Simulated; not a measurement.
An input for the program (Cs3Sr2PbBr9 (perovskite [001] superlattice) (P4/mmm)):

The structure was built from a prototype and need not be the compound's stable phase.

```yaml
crystal:
  lattice:
    - [5.8889638611, 0.0, 0.0]
    - [0.0, 5.8889638611, 0.0]
    - [0.0, 0.0, 17.6864649325]
  atoms:
    - { symbol: Cs, position: [0.0, 0.0, 0.0838555868] }
    - { symbol: Br, position: [0.5, 0.5, 0.0828038072] }
    - { symbol: Pb, position: [0.5, 0.5, 0.2491518291] }
    - { symbol: Br, position: [0.5, 0.0, 0.2491518291] }
    - { symbol: Br, position: [0.0, 0.5, 0.2491518291] }
    - { symbol: Cs, position: [0.0, 0.0, 0.4144480713] }
    - { symbol: Br, position: [0.5, 0.5, 0.4154998509] }
    - { symbol: Sr, position: [0.5, 0.5, 0.5823835515] }
    - { symbol: Br, position: [0.5, 0.0, 0.5820390778] }
    - { symbol: Br, position: [0.0, 0.5, 0.5820390778] }
    - { symbol: Cs, position: [0.0, 0.0, 0.7491518291] }
    - { symbol: Br, position: [0.5, 0.5, 0.7491518291] }
    - { symbol: Sr, position: [0.5, 0.5, 0.9159201067] }
    - { symbol: Br, position: [0.5, 0.0, 0.9162645804] }
    - { symbol: Br, position: [0.0, 0.5, 0.9162645804] }
kpoints:
  mp_grid: { grid: [2, 2, 2] }
hamiltonian:
  xc: pbesol
scf:
  occupations: { method: fixed }
gw:
  n_empty_bands: 1072
  ecut_chi: 84.0
  qp_bands: [v4, c4]
  qp_kpoints: band_edges
  screening: { model: contour_deformation }
```

```sh
dft run input.yaml --threads 4 --pin off --max-ram 17510MiB --backend cpu --events-out ev --progress --plain --runs-dir out
```

**Question.** How long will it take on 4 threads of Arm Neoverse V2, shared host, and how much memory?

It took 17 min; on shared hardware allow 8.3 min to 33 min. Peak host memory was 12 GiB. The sizes that set the cost: 11895 plane waves a state, 6 irreducible k points, 1134 bands summed, 1079 plane waves in the screening and 7 SCF cycles.

The screening grows as filled bands × empty bands × pairs of k points, times the square of the screening basis for the matrix.

[Paths, hosts, dates, memory and timing lines, banners, echoed tables and standing remarks are left out of the program output.]

[Logs are printed without paths, hosts, clocks, repeated set-up lines and the standing remarks that a program may print on its own settings, such as how far it seeks lower states.]

[Runs of the session that timed out or met a known fault of the program may be left out.]

[Cells called generated may have been cut or substituted from an entry of the Crystallography Open Database or the Materials Project.]

[Hosts, paths, dates, database ids (printed as entryN), source tags and the programs' standing remarks are cut or masked in the printed files.]
